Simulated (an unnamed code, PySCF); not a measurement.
Gas-phase reaction (SMILES): Cc1cccnc1 [3-methylpyridine] + 10 [H][H] (H2) → 6 C (CH4) + N (NH3); energy of full hydrogenation.

Each molecule is optimised on its own at B3LYP-D3(BJ)/def2-TZVP (unnamed code). Valence correlation only, unless marked. Spin-orbit coupling is left out. No relativistic terms. CBS marks a two-point X^-3 extrapolation of the correlation energy; Hartree-Fock from the larger set. Unstable Hartree-Fock reference: Cc1cccnc1. Thermal terms are rigid-rotor harmonic-oscillator values from B3LYP-D3(BJ) frequencies (PySCF) at 298.15 K and 1 atm. 1 Eh = 627.5095 kcal/mol.

```json
[
 {"species": "Cc1cccnc1", "E, CCSD(T)/CBS(cc-pVTZ,cc-pVQZ) (unnamed code) (Eh)": "-287.20518", "E, PBE-D3(BJ)/def2-TZVPD (unnamed code + dftd3) (Eh)": "-287.34625", "H - E (Eh)": "0.12298", "G - E (Eh)": "0.08574"},
 {"species": "[H][H] (H2)", "E, CCSD(T)/CBS(cc-pVTZ,cc-pVQZ) (unnamed code) (Eh)": "-1.17450", "E, PBE-D3(BJ)/def2-TZVPD (unnamed code + dftd3) (Eh)": "-1.16598", "H - E (Eh)": "0.01336", "G - E (Eh)": "-0.00144"},
 {"species": "C (CH4)", "E, CCSD(T)/CBS(cc-pVTZ,cc-pVQZ) (unnamed code) (Eh)": "-40.45816", "E, PBE-D3(BJ)/def2-TZVPD (unnamed code + dftd3) (Eh)": "-40.46420", "H - E (Eh)": "0.04840", "G - E (Eh)": "0.02728"},
 {"species": "N (NH3)", "E, CCSD(T)/CBS(cc-pVTZ,cc-pVQZ) (unnamed code) (Eh)": "-56.50369", "E, PBE-D3(BJ)/def2-TZVPD (unnamed code + dftd3) (Eh)": "-56.51114", "H - E (Eh)": "0.03799", "G - E (Eh)": "0.01614"}
]
```

Problem. Work out ΔE and ΔH, ΔG, ΔS and the equilibrium constant at 298.15 K at the first level, then ΔH at the second.

Solution. 
1. ΔE = [6×(-40.45816) + (-56.50369)] - [(-287.20518) + 10×(-1.17450)] = -0.30247 Eh = -189.8 kcal/mol at CCSD(T)/CBS(cc-pVTZ,cc-pVQZ).
2. The terms H - E add up to 0.07181 Eh, so ΔH = (-0.30247 + (0.07181))×627.5095 = -144.7 kcal/mol.
3. The terms G - E add up to 0.10848 Eh, so ΔG = -121.7 kcal/mol, and ΔS = (0.07181 - (0.10848))×627509.5/298.15 = -77.2 cal/(mol K).
4. log10 K = -ΔG/(RT ln 10) = 89.2, with RT ln 10 = 1.3642 kcal/mol.
5. With ΔH and ΔS taken as constant, ΔG changes sign near ΔH/ΔS = 1870 K, a rough figure that leaves out heat capacities.
6. At PBE-D3(BJ)/def2-TZVPD the same steps give ΔE = -182.2 and ΔH = -137.1 kcal/mol, a shift of +7.6 from the first level.
7. Tabulated enthalpies of formation (Cc1cccnc1 25.4 kcal/mol, CRC Handbook; [H][H] (H2) 0.0 kcal/mol, zero by definition; C (CH4) -17.8 kcal/mol, ATcT 1.112; N (NH3) -10.9 kcal/mol, ATcT 1.112) give ΔH = -143.1, so the errors are -1.6 and +6.0 kcal/mol; the tables hold anharmonic motion, scalar relativity, which both levels lack, and core correlation, which the frozen-core level lacks. G2/97 and CRC values are older and not checked against later work.
